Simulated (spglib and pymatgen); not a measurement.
**SrLaAlO₄ in I4mm**

Space group I4mm (No. 107); a = b = 3.802 Å, c = 12.573 Å, α = β = γ = 90.00°

| atom | site | symmetry | x | y | z |
|---|---|---|---|---|---|
| Sr | 2a | 4mm | 0.0000 | 0.0000 | 0.6422 |
| La | 2a | 4mm | 0.0000 | 0.0000 | 0.3581 |
| Al | 2a | 4mm | 0.0000 | 0.0000 | 0.0044 |
| O | 2a | 4mm | 0.0000 | 0.0000 | 0.8394 |
| O | 2a | 4mm | 0.0000 | 0.0000 | 0.1643 |
| O | 4b | 2mm. | 0.0000 | 0.5000 | 0.4958 |

Task: Do the factor-group analysis of the Γ-point phonons.

Result: Point group 4mm, 7 atoms in the primitive cell, 21 modes. Γ = 6A1 + B1 + 7E. Acoustic: A1 + E. IR active: 5A1 + 6E. Raman active: 5A1 + B1 + 6E. Silent: none. (Labels as in phonopy's character tables, standard setting.)

Structure: Materials Project mp-1218184, relaxed with DFT. Worked out with spglib and pymatgen to 0.01 Å.
